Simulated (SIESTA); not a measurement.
Input and output of a self-consistent single point for a (001) slab of Hf (cut from a parent of space group no. 194; 12 atoms in the cell) (SIESTA).

Level of theory: GGA PBE, numerical atomic orbitals DZP, PseudoDojo PBE standard norm-conserving potentials (rewritten from UPF to PSML) run with SIESTA.

The change in words: 12 atoms deep slab. Reference geometry:
```xyz
4
Lattice="3.2060 0.0000 0.0000 -1.6030 2.7764 0.0000 0.0000 0.0000 21.6129" Properties=species:S:1:pos:R:3 pbc="T T T"
Hf     1.6030     0.9255     7.0000
Hf     0.0000     1.8510     9.5376
Hf     1.6030     0.9255    12.0752
Hf     0.0000     1.8510    14.6129
```

Reference input (self-consistent single point, DFT, GGA PBE, numerical atomic orbitals DZP, PseudoDojo PBE standard norm-conserving potentials (rewritten from UPF to PSML)): XC.functional = GGA; XC.authors = PBE; potentials = PseudoDojo PBE standard; PAO.BasisSize = DZP; PAO.EnergyShift = 0.01 Ry; MeshCutoff = 400 Ry; kgrid.MonkhorstPack = 6 6 1; OccupationFunction = FD; ElectronicTemperature = 1160.45 K; MaxSCFIterations = 150; SCF.Mixer.Method = Broyden; SCF.Mixer.Weight = 0.2. This run's input differs from it in these lines:

```diff
@@ -4,3 +4,3 @@
 
-NumberOfAtoms                4
+NumberOfAtoms                12
 NumberOfSpecies              1
@@ -13,3 +13,3 @@
     -3.029183735    5.246699863    0.000000000
-     0.000000000    0.000000000   40.842450421
+     0.000000000    0.000000000   79.205797484
 %endblock LatticeVectors
@@ -17,6 +17,14 @@
 %block AtomicCoordinatesAndAtomicSpecies
-     3.029186764    1.748898205   13.228093685  1
-    -0.000003029    3.497801658   18.023446631  1
-     3.029186764    1.748898205   22.818799577  1
-    -0.000003029    3.497801658   27.614356736  1
+     3.029186764    1.748898205   13.228081032  1
+    -0.000003029    3.497801658   18.023437629  1
+     3.029186764    1.748898205   22.818794226  1
+    -0.000003029    3.497801658   27.614388441  1
+     3.029186764    1.748898205   32.409745038  1
+    -0.000003029    3.497801658   37.205101635  1
+     3.029186764    1.748898205   42.000458232  1
+    -0.000003029    3.497801658   46.796052446  1
+     3.029186764    1.748898205   51.591409043  1
+    -0.000003029    3.497801658   56.386765641  1
+     3.029186764    1.748898205   61.182122238  1
+    -0.000003029    3.497801658   65.977716452  1
 %endblock AtomicCoordinatesAndAtomicSpecies
```

The program printed (abridged):

```
        iscf     Eharris(eV)        E_KS(eV)     FreeEng(eV)     dDmax    Ef(eV) dHmax(eV)
   scf:    1   -18336.265974   -18387.141252   -18387.608212  1.212769 -2.704065 32.104112
   scf:    2    30568.316377    -2380.077127    -2380.440337  2.391605 -1.109631**********
   scf:    3   -18896.888429   -18168.851943   -18169.288863  2.049125 -2.562285 82.601107
   scf:    4   -18379.506255   -18360.623223   -18360.958174  0.304203 -2.773405 63.567770
   scf:    5   -18382.994893   -18374.659733   -18375.019449  0.056123 -2.821417 52.108184
   scf:    6   -18378.115510   -18377.690207   -18378.050060  0.015490 -2.826412 48.808978
   scf:    7   -18414.591456   -18400.287286   -18400.711807  0.067018 -2.953303 25.463691
   [... 139 lines left out ...]
   scf:  147   -18339.369915   -18387.681435   -18388.191436  0.064675 -3.333238 43.728495
   scf:  148   -18409.703307   -18409.408669   -18409.912848  0.079612 -3.281336  3.893289
   scf:  149   -18408.244086   -18409.287814   -18409.785363  0.021165 -3.279875  5.209905
   scf:  150   -18386.990260   -18402.753505   -18403.229325  0.049794 -3.294808 24.030811
SCF_NOT_CONV: SCF did not converge in maximum number of steps (required).
SCF_NOT_CONV: SCF did not converge in maximum number of steps (required).
Geom step, scf iteration, dDmax, dHmax:    0   150      0.049794     1.766232
Geom step, scf iteration, dDmax, dHmax:    0   150      0.049794     1.766232

ABNORMAL_TERMINATION
ABNORMAL_TERMINATION
Stopping Program from Node:    0
Stopping Program from Node:    0
```

The run ended unconverged after 150 iterations. 

The starting cell has typed, rounded lattice constants, without a prior relaxation at this level. The slab is cut from that crystal, and its faces are unrelaxed. Its lattice was rescaled by up to half a per cent. Values carry the incompleteness of an atom-centred basis.

Cost on one core of a shared machine: roughly 20 min.
